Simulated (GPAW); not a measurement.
Input and output of a self-consistent single point for NaPt (P1, 2 atoms in the cell) (GPAW)

Method: PBEsol, GPAW PAW datasets PBEsol (made by gpaw-setup) (plane waves; GPAW).

This input was run:

```python
from ase import Atoms
from ase.units import GPa
from gpaw import GPAW

atoms = Atoms(['Na', 'Pt'],
              cell=[[2.850970, 0.000000, 0.000000],
                    [-1.425485, 2.469012, 0.000000],
                    [0.000000, 0.000000, 4.889830]],
              scaled_positions=[[0.663059, 0.366394, 0.499714],
                                [0.336941, 0.633606, 0.000286]],
              pbc=True)

calc = GPAW(mode={'name': 'pw', 'ecut': 850},
            xc='PBEsol',
            kpts={'size': (11, 11, 6), 'gamma': True},
            occupations={'name': 'methfessel-paxton', 'width': 0.05, 'order': 0},
            nbands=-10,
            convergence={'density': 1e-05},
            symmetry={'symmorphic': False, 'tolerance': 0.0005},
            maxiter=100,
            txt='-')

atoms.calc = calc

energy = atoms.get_potential_energy()
print('Energy (eV):', round(energy, 6))
forces = atoms.get_forces()
print('Forces (eV/Ang):')
print(forces.round(5))
stress = atoms.get_stress()
print('Stress (GPa, Voigt):', (stress / GPa).round(4))
```

Output (repeated stretches shortened):

```
Input parameters:
  convergence: {density: 1e-05}
  kpts: {gamma: True,
         size: (11, 11, 6)}
  maxiter: 100
  mode: {ecut: 850,
         name: pw}
  nbands: -10
  occupations: {name: methfessel-paxton,
                order: 0,
                width: 0.05}
  symmetry: {symmorphic: False,
             tolerance: 0.0005}
  xc: PBEsol

species:
  Na:
    name: Sodium
    Z: 11.0
    valence: 7
    core: 4
    charge: 0.0
    file: Na.PBEsol.gz

    # Using partial waves for Na as LCAO basis

  Pt:
    name: Platinum
    Z: 78.0
    valence: 16
    core: 62
    charge: 0.0
    file: Pt.PBEsol.gz

    # Using partial waves for Pt as LCAO basis

Reference energy: -504643.573522  # eV

Spin-paired calculation

Convergence criteria:
 Maximum [total energy] change in last 3 cyles: 0.0005 eV / valence electron
 Maximum integral of absolute [dens]ity change: 1e-05 electrons / valence electron
 Maximum integral of absolute [eigenst]ate change: 4e-08 eV^2 / valence electron
 Maximum number of scf [iter]ations: 100

Symmetries present (total): 1
Symmetries with fractional translations: 0
726 k-points: 11 x 11 x 6 Monkhorst-Pack grid + [0.000000,0.000000,1/12]
364 k-points in the irreducible part of the Brillouin zone
       k-points in crystal coordinates                weights
   0:     0.00000000    0.00000000    0.00000000          1/726
   1:     0.00000000    0.00000000    0.16666667          2/726
   2:     0.00000000    0.00000000    0.33333333          2/726
   [... 7 lines left out ...]
          ...
 363:     0.45454545    0.45454545    0.50000000          2/726

Wave functions: Plane wave expansion
  Cutoff energy: 850.000 eV
  Number of coefficients (min, max): 1906, 1955
  Pulay-stress correction: 0.000000 eV/Ang^3 (de/decut=0.000000)

Occupation numbers: Methfessel-Paxton:
  width: 0.0500  # eV
  order: 0

Eigensolver

Densities:
  Coarse grid: 20*20*35 grid
  Fine grid: 40*40*70 grid
  Total Charge: 0.000000

Density mixing:
  Method: separate
  Backend: pulay
  Linear mixing parameter: 0.05
  old densities: 5
  Damping of long wavelength oscillations: 50

Hamiltonian:
  XC and Coulomb potentials evaluated on a 40*40*70 grid
  External potential:
    NoExternalPotential

XC parameters: PBEsol with 2 nearest neighbor stencil

Number of atoms: 2
Number of atomic orbitals: 19
Number of bands in calculation: 21
Number of valence electrons: 23
Bands to converge: occupied

Density initialized from atomic densities
  19 bands from LCAO basis set
  2 bands from random numbers

Atomic positions and initial magnetic moments

Positions:
   0 Na     1.368072    0.904631    2.443517    ( 0.0000,  0.0000,  0.0000)
   1 Pt     0.057413    1.564381    0.001398    ( 0.0000,  0.0000,  0.0000)

Unit cell:
           periodic     x           y           z      points  spacing
  1. axis:    yes    2.850970    0.000000    0.000000    20     0.1235
  2. axis:    yes   -1.425485    2.469012    0.000000    20     0.1235
  3. axis:    yes    0.000000    0.000000    4.889830    35     0.1397

  Lengths:   2.850970   2.850970   4.889830
  Angles:   90.000000  90.000000 120.000004

Effective grid spacing dv^(1/3) = 0.1350

     iter     time        total  log10-change:
                         energy   eigst   dens
iter:   1 --:--:--    -9.550525
iter:   2 --:--:--    -9.358987   -2.12  -1.34
iter:   3 --:--:--    -9.004214   -1.86  -1.39
iter:   4 --:--:--    -8.957670   -4.01  -1.77
iter:   5 --:--:--    -8.889012   -2.89  -1.84
iter:   6 --:--:--    -8.891108   -4.00  -2.36
iter:   7 --:--:--    -8.893451c  -3.57  -2.41
iter:   8 --:--:--    -8.888498c  -3.95  -2.52
iter:   9 --:--:--    -8.888243c  -5.22  -3.15
iter:  10 --:--:--    -8.888260c  -5.92  -3.16
iter:  11 --:--:--    -8.888367c  -5.76  -3.20
iter:  12 --:--:--    -8.888334c  -5.00  -3.22
iter:  13 --:--:--    -8.888345c  -5.81  -3.88
iter:  14 --:--:--    -8.888346c  -7.18  -3.79
iter:  15 --:--:--    -8.888346c  -6.49  -3.79
iter:  16 --:--:--    -8.888344c  -7.20  -3.82
iter:  17 --:--:--    -8.888344c  -7.98c -3.88
iter:  18 --:--:--    -8.888345c  -6.90  -3.88
iter:  19 --:--:--    -8.888345c  -7.14  -4.02
iter:  20 --:--:--    -8.888343c  -7.73c -4.35
iter:  21 --:--:--    -8.888342c  -9.19c -4.55
iter:  22 --:--:--    -8.888341c  -7.92c -4.58
iter:  23 --:--:--    -8.888341c  -8.89c -5.03c

Converged after 23 iterations.

Dipole moment: (-2.103463, 1.023649, -0.042331) |e|*Ang

Energy contributions relative to reference atoms: (reference = -504643.573522)

Kinetic:        -12.048946
Potential:      +10.611221
External:        +0.000000
XC:              -6.879233
Entropy (-ST):   -0.001334
Local:           -0.570716
SIC:             +0.000000
--------------------------
Free energy:     -8.889008
Extrapolated:    -8.888341

Showing only first 2 kpts
 Kpt  Band  Eigenvalues  Occupancy
  0     9      3.46524    2.00000
  0    10      5.31414    2.00000
  0    11      5.33810    2.00000
  0    12      6.59411    0.00000

  1     9      3.46523    2.00000
  1    10      5.31328    2.00000
  1    11      5.33411    2.00000
  1    12      5.64203    2.00000

Fermi level: 5.96445

No gap
No difference between direct/indirect transitions
Energy (eV): -8.888341

Forces in eV/Ang:
  0 Na    0.10754   -0.09817    0.01212
  1 Pt   -0.10752    0.09816   -0.01246

Stress tensor:
     0.026768     0.003674    -0.000066
     0.003674     0.038680     0.000060
    -0.000066     0.000060     0.012246
Stress (GPa, Voigt): [ 4.2887  6.1973  1.9621  0.0096 -0.0105  0.5887]
```

The run converged in 23 iterations. GPAW prints stress with tension positive.

The starting cell comes from a database of computed structures (which also holds hypothetical and non-ambient phases and stackings), without a prior relaxation at this level. Its atoms were displaced at random from the sites of space group no. 187. Spin-orbit coupling is off. Spin polarisation is off. With a pressure of about -4 GPa the cell is away from its equilibrium volume at this level.

Cost on one core of a shared machine: roughly 4 min.
